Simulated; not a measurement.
System: sum formula ZnNH$_{2}$F, charge 0, multiplicity 1. 
Coordinates optimised at B3LYP-D3(BJ)/def2-TZVP:
SMILES: [NH2][Zn][F]
```xyz
5

Zn    -0.0012     0.0264    -0.0189
F      0.6678     1.2832    -1.0449
N     -0.5468    -1.3318     1.0593
H     -1.1867    -1.9848     0.6234
H     -0.9606    -1.0348     1.9346
```

Dipole moments at this geometry, in debye (magnitudes).

```tsv
level	program	dipole (D)
SVWN5/def2-TZVPD	unnamed code	2.71
PBE/def2-TZVPD	unnamed code	2.61
BLYP/def2-TZVPD	unnamed code	2.63
revPBE/def2-TZVPD	unnamed code	2.58
r2SCAN/def2-TZVPD	unnamed code	2.63
B97M-V/def2-TZVPD	unnamed code	2.58
B3LYP/def2-TZVPD	unnamed code	2.66
PBE0/def2-TZVPD	unnamed code	2.64
r2SCANh/def2-TZVPD	unnamed code	2.64
HSE06/def2-TZVPD	unnamed code	2.64
wB97M-V/def2-TZVPD	unnamed code	2.61
wB97X-V/def2-TZVPD	unnamed code	2.59
CCSD(T)/def2-SVPD	unnamed code	___
```

Fill in the missing entries.


- CCSD(T)/def2-SVPD, dipole (D): 2.58
